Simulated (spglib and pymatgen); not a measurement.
KRb2RuF6 in Fm-3m

Space group Fm-3m (No. 225); a = 9.115 Å, b = 9.115 Å, c = 9.115 Å, α = 90.00°, β = 90.00°, γ = 90.00°

```
atom  site  symmetry       x       y       z
----  ----  --------  ------  ------  ------
K       4b      m-3m  0.5000  0.5000  0.5000
Rb      8c      -43m  0.2500  0.2500  0.2500
Ru      4a      m-3m  0.0000  0.0000  0.0000
F      24e      4m.m  0.0000  0.0000  0.2224
```

**Question.** Describe the stacking of atomic layers parallel to (110) and the surface mesh of an ideal cut.

**Answer.** Surface mesh 6.446 Å × 9.115 Å, angle 90.0°, area 58.75 Å². The stacking repeats (up to a lateral shift) every 3.223 Å. Layers (atoms within 0.1 Å grouped), per mesh:

```
layer  height (Å)        atoms  formal charge  gap to next (Å)
-----  ----------  -----------  -------------  ---------------
1            0.00  F2 K Ru Rb2             +4             1.43
2            1.43           F2             -2             0.36
3            1.79           F2             -2             1.43
```

With formal charges K +1, Rb +1, Ru +3, F -1: the layers are charged, but a repeat unit that starts at layer 3 has no dipole, Tasker type II (non-polar for that cut).

Structure: Materials Project mp-1113753, relaxed with DFT. Analysis: spglib and pymatgen, 0.01 Å.
